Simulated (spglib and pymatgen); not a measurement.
KZr2(AsO4)3: one structure

```cif
data_As18K6O72Zr12
_chemical_formula_sum 'K6 Zr12 As18 O72'
_space_group_name_H-M_alt 'R-3c :H'
_space_group_IT_number 167
_space_group_name_Hall '-R 3 2"c'
_cell_length_a 9.25372
_cell_length_b 9.25372
_cell_length_c 24.93221
_cell_angle_alpha 90.000
_cell_angle_beta 90.000
_cell_angle_gamma 120.000
loop_
_atom_site_label
_atom_site_type_symbol
_atom_site_symmetry_multiplicity
_atom_site_Wyckoff_symbol
_atom_site_fract_x
_atom_site_fract_y
_atom_site_fract_z
_atom_site_occupancy
K1 K 6 b 0.00000 0.00000 0.00000 1
Zr1 Zr 12 c 0.00000 0.00000 0.14766 1
As1 As 18 e 0.28442 0.28442 0.25000 1
O1 O 36 f 0.16075 0.20510 0.19457 1
O2 O 36 f 0.19029 0.02763 0.09426 1
```

Problem. With the formal charges K +1, Zr +4, As +5, O -2, give the electrostatic site potentials and the Ewald energy per formula unit.

Solution. Ewald energy -901.93 eV per KZr2(AsO4)3 (-87023 kJ/mol). Potentials: K (6b) -12.06 V, Zr (12c) -41.42 V, As (18e) -53.34 V, O (36f at 0.161, 0.205, 0.195) 28.37 V, O (36f at 0.190, 0.028, 0.094) 26.66 V (zero of potential: the cell average). This is the point-charge term alone, without repulsion, polarisation or covalency.

Coordinates from mp-541282 of the Materials Project (computed, not measured). (spglib and pymatgen; tolerance 0.01 Å.)
